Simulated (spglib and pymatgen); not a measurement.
```
CELL_PARAMETERS angstrom
      5.10968    -2.97249     0.00000
      5.10968     2.97249     0.00000
     -0.39641     0.00000    15.14223
ATOMIC_POSITIONS crystal
  K  0.70220 0.64120 0.41940
  K  0.29780 0.35880 0.58060
  K  0.35880 0.29780 0.08060
  K  0.64120 0.70220 0.91940
  K  0.06750 0.93250 0.25000
  K  0.93250 0.06750 0.75000
  Na 0.00000 0.00000 0.00000
  Na 0.00000 0.00000 0.50000
  Ru 0.36140 0.31000 0.35710
  Ru 0.63860 0.69000 0.64290
  Ru 0.69000 0.63860 0.14290
  Ru 0.31000 0.36140 0.85710
  O  0.61220 0.22460 0.91770
  O  0.38780 0.77540 0.08230
  O  0.77540 0.38780 0.58230
  O  0.22460 0.61220 0.41770
  O  0.16090 0.70110 0.87720
  O  0.83910 0.29890 0.12280
  O  0.29890 0.83910 0.62280
  O  0.70110 0.16090 0.37720
  O  0.13980 0.22940 0.91270
  O  0.86020 0.77060 0.08730
  O  0.77060 0.86020 0.58730
  O  0.22940 0.13980 0.41270
  O  0.25200 0.38640 0.24720
  O  0.74800 0.61360 0.75280
  O  0.61360 0.74800 0.25280
  O  0.38640 0.25200 0.74720
```

Write the same structure as an XYZ file.


```xyz
28
Lattice="5.1097 -2.9725 0.0000 5.1097 2.9725 0.0000 -0.3964 0.0000 15.1422" Properties=species:S:1:pos:R:3 pbc="T T T"
K      6.6981    -0.1813     6.3507
K      3.1249     0.1813     8.7916
K      3.3231    -0.1813     1.2205
K      6.4999     0.1813    13.9218
K      5.0106     2.5712     3.7856
K      4.8124    -2.5712    11.3567
Na     0.0000     0.0000     0.0000
Na    -0.1982     0.0000     7.5711
Ru     3.2891    -0.1528     5.4073
Ru     6.5339     0.1528     9.7349
Ru     6.7321    -0.1528     2.1638
Ru     3.0909     0.1528    12.9784
O      3.9120    -1.1521    13.8960
O      5.9109     1.1521     1.2462
O      5.7127    -1.1521     8.8173
O      4.1102     1.1521     6.3249
O      4.0568     1.6057    13.2828
O      5.7661    -1.6057     1.8595
O      5.5679     1.6057     9.4306
O      4.2550    -1.6057     5.7116
O      1.5247     0.2663    13.8203
O      8.2983    -0.2663     1.3219
O      8.1000     0.2663     8.8930
O      1.7229    -0.2663     6.2492
O      3.1640     0.3995     3.7432
O      6.6589    -0.3995    11.3991
O      6.8571     0.3995     3.8280
O      2.9658    -0.3995    11.3143
```

Coordinates from mp-17902 of the Materials Project (computed, not measured). Worked out with spglib and pymatgen to 0.01 Å.
